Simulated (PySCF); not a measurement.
Gas-phase reaction: 5 GeHCl + GeH₃Cl → Ge₃H₈ + 3 GeCl₂

Computed with PySCF and rigid-rotor harmonic-oscillator thermochemistry at 1 bar. † marks an energy on the PBE0/def2-TZVP geometry and frequencies; other levels use their own. MP2 freezes the core. All species are closed-shell singlets. Ge: all electrons, no relativistic terms. GeHCl: computed as isolated molecules; such fragments, hydroxides, amides, oligomers or adducts are transient or little studied in the gas. MP2 isn't extrapolated to the basis-set limit; its ΔH°(298 K) is -504.6 kJ in def2-SVP and -527.6 kJ in def2-TZVPP. The harmonic model lacks anharmonicity and excited electronic states, which grow with temperature; levels with a mode under 35 cm⁻¹ are left out. Internal rotation in Ge₃H₈ is treated as a harmonic vibration of one conformer, which makes the entropy rough.

ΔH° and ΔS° at 298 K: BLYP/def2-TZVP† -410 kJ, -313 J/K; MP2/def2-SVP† -505 kJ, -313 J/K; PBE0/def2-QZVP† -490 kJ, -313 J/K; PBE0/def2-SVP† -503 kJ, -313 J/K; PBE0/def2-TZVP -492 kJ, -313 J/K; r2SCAN/def2-TZVP† -518 kJ, -313 J/K.

Task: With the heat capacities included, give log10 K (1 bar) at 600, 800, 1600, 1800, 2000 K from BLYP/def2-TZVP†, MP2/def2-SVP†, PBE0/def2-QZVP†, PBE0/def2-SVP†, PBE0/def2-TZVP, r2SCAN/def2-TZVP†.

Result: 
```
T (K)  BLYP/def2-TZVP†  MP2/def2-SVP†  PBE0/def2-QZVP†  PBE0/def2-SVP†  PBE0/def2-TZVP  r2SCAN/def2-TZVP†
-----  ---------------  -------------  ---------------  --------------  --------------  -----------------
600               19.6           27.8             26.5            27.7            26.7               29.0
800               10.9           17.0             16.1            16.9            16.2               17.9
1600              -1.8            1.3              0.8             1.2             0.8                1.7
1800              -3.2           -0.4             -0.9            -0.5            -0.8                0.0
2000              -4.2           -1.8             -2.2            -1.8            -2.1               -1.4
```
